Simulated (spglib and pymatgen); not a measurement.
An unreduced description of a crystal follows.

```xyz
26
Lattice="10.0762 0.0000 0.0000 0.2771 5.0218 7.3103 -4.7610 0.0000 7.3103" Properties=species:S:1:pos:R:3 pbc="T T T"
B      1.2410     2.4167    10.1923
B     -1.4165     0.2112     6.5372
K      5.7900     4.5399    12.0930
K     -1.9058     3.1097     8.4378
O      0.2785     4.6072     7.8333
O     -0.5852     1.8694     4.0538
O      7.0178     1.6273     3.6013
O      0.4160     3.2835    11.0337
O      2.0033     3.2895     9.2880
O     -2.1020     3.0424    11.4884
O     -0.3772     4.3601    12.9432
O      1.6124     0.8238     2.0179
O     -2.2953     1.1633     5.8566
O      5.4998     4.0719     8.7185
O      5.1233     1.4646     2.2014
O      2.0724     0.7585     7.7090
O     -0.4008     1.0006     7.2565
O      2.7965     4.3662     7.3786
O      3.1193     3.5778    12.3737
O      4.2700     1.8041     5.6731
P      4.0412     3.0434     4.8083
P      5.4506     0.4934     0.9872
P      1.6607     4.6062     8.4634
P      8.1082     2.1345     4.6423
Sr     1.5584     0.6611     4.6226
Sr     4.2160     1.9668     8.2777
```

Question: What is the symmetry of this crystal? Give space group, standard cell and sites.

Answer: Monoclinic, point group m, Pearson symbol mS52; the primitive cell holds 26 atoms. Sites, in one of the equivalent choices of origin:

Space group Cc (No. 9); a = 10.076 Å, b = 10.044 Å, c = 8.724 Å, α = 90.00°, β = 123.08°, γ = 90.00°

```json
[
 {"atom": "K", "site": "4a", "symmetry": "1", "x": "0.0518", "y": "0.5712", "z": "0.2413"},
 {"atom": "Sr", "site": "4a", "symmetry": "1", "x": "0.4546", "y": "0.6850", "z": "0.2632"},
 {"atom": "B", "site": "4a", "symmetry": "1", "x": "0.1261", "y": "0.1402", "z": "0.0013"},
 {"atom": "P", "site": "4a", "symmetry": "1", "x": "0.3033", "y": "0.3317", "z": "0.2605"},
 {"atom": "P", "site": "4a", "symmetry": "1", "x": "0.1962", "y": "0.0778", "z": "0.7378"},
 {"atom": "O", "site": "4a", "symmetry": "1", "x": "0.2041", "y": "0.3053", "z": "0.3410"},
 {"atom": "O", "site": "4a", "symmetry": "1", "x": "0.2987", "y": "0.4754", "z": "0.2029"},
 {"atom": "O", "site": "4a", "symmetry": "1", "x": "0.3741", "y": "0.0779", "z": "0.8240"},
 {"atom": "O", "site": "4a", "symmetry": "1", "x": "0.1176", "y": "0.2012", "z": "0.6195"},
 {"atom": "O", "site": "4a", "symmetry": "1", "x": "0.4788", "y": "0.2812", "z": "0.4029"},
 {"atom": "O", "site": "4a", "symmetry": "1", "x": "0.2573", "y": "0.2350", "z": "0.0944"},
 {"atom": "O", "site": "4a", "symmetry": "1", "x": "0.1536", "y": "0.0539", "z": "0.8862"},
 {"atom": "O", "site": "4a", "symmetry": "1", "x": "0.1089", "y": "0.0533", "z": "0.1250"}
]
```

Structure: Materials Project mp-1223450, relaxed with DFT. Worked out with spglib and pymatgen to 0.01 Å.
